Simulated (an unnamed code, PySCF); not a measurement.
Gas-phase reaction in SMILES: CCC=O + 2 C (CH4) -> C=O (CH2O) [formaldehyde] + 2 CC (C2H6) [ethane]
Each molecule is optimised on its own at B3LYP-D3(BJ)/def2-TZVP (unnamed code), one conformer each, not searched for the lowest.

Wanted: bond separation energy (enthalpy at 298 K, with B3LYP-D3(BJ) rigid-rotor harmonic-oscillator terms from PySCF), in kcal/mol. Cores are frozen in the correlated levels unless marked. No spin-orbit coupling. Non-relativistic. Basis-set limits of correlation are two-point, X^-3; Hartree-Fock from the larger set. [CCSD(T)-MP2]/basis is that difference in the basis named.

| level | program | bond separation energy (kcal/mol) |
|---|---|---|
| HF-D4/def2-TZVPD | PySCF + dftd4 | 13.3 |
| BLYP-D3(BJ)/def2-TZVPD | unnamed code + dftd3 | 14.3 |
| B97M-V/def2-TZVPD | unnamed code | 15.6 |
| PBE0/STO-3G | unnamed code | 9.9 |
| PBE0-D4/def2-TZVPD | unnamed code + dftd4 | 14.4 |
| PBE0/def2-TZVP | unnamed code | 14.1 |
| TPSSh-D4/def2-TZVPD | PySCF + dftd4 | 13.6 |
| r2SCAN0/def2-TZVPD | unnamed code | 15.0 |
| M06-2X/def2-TZVPD | PySCF | 14.0 |
| wB97M-V/def2-TZVPD | unnamed code | 14.2 |
| wB97X/def2-TZVPD | unnamed code | 14.0 |
| B2PLYP-D3(BJ)/def2-TZVPD | unnamed code + dftd3 | 14.1 |
| PBE-QIDH/def2-TZVPD | unnamed code | 14.2 |
| SCS-MP2/6-31G | unnamed code | 13.7 |
| SCS-MP2/aug-cc-pVTZ | unnamed code | 13.3 |
| CCSD/STO-3G | unnamed code | 7.0 |
| CCSD/6-31G* | unnamed code | 13.4 |
| CCSD/aug-cc-pVDZ | unnamed code | 12.7 |
| CCSD(T)/6-31G | unnamed code | 13.6 |
| CCSD(T) with core electrons/cc-pwCVTZ | unnamed code | 13.8 |
| RI-MP2/CBS(cc-pVTZ,cc-pVQZ)+[CCSD(T)-MP2]/cc-pVTZ | unnamed code | 13.8 |
